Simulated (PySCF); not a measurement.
Gas-phase reaction: InH + C4H6 (butadiene) → InCH3 + C3H4 (allene)

Computed with PySCF and rigid-rotor harmonic-oscillator thermochemistry at 1 bar. † marks an energy on the PBE0/def2-TZVP geometry and frequencies. MP2 and CCSD(T) freeze the core. All species are closed-shell singlets. B3LYP is the form with VWN-RPA correlation. In: scalar-relativistic def2 core potential, no spin-orbit coupling. InH, InCH3: computed as isolated molecules; such fragments, hydroxides, amides, oligomers or adducts are transient or little studied in the gas. MP2 isn't extrapolated to the basis-set limit. CCSD(T) isn't extrapolated to the basis-set limit.

| level | ΔH°(298 K), kJ |
|---|---|
| B3LYP/def2-TZVP† | 28 |
| CCSD(T)/def2-SVP† | ? |
| MP2/def2-TZVPP† | 26 |
| PBE/def2-TZVP† | 22 |
| LDA/def2-TZVP† | ? |

Task: Complete the blanks.

Result: 
- CCSD(T)/def2-SVP†, ΔH°(298 K), kJ: 49
- LDA/def2-TZVP†, ΔH°(298 K), kJ: 27
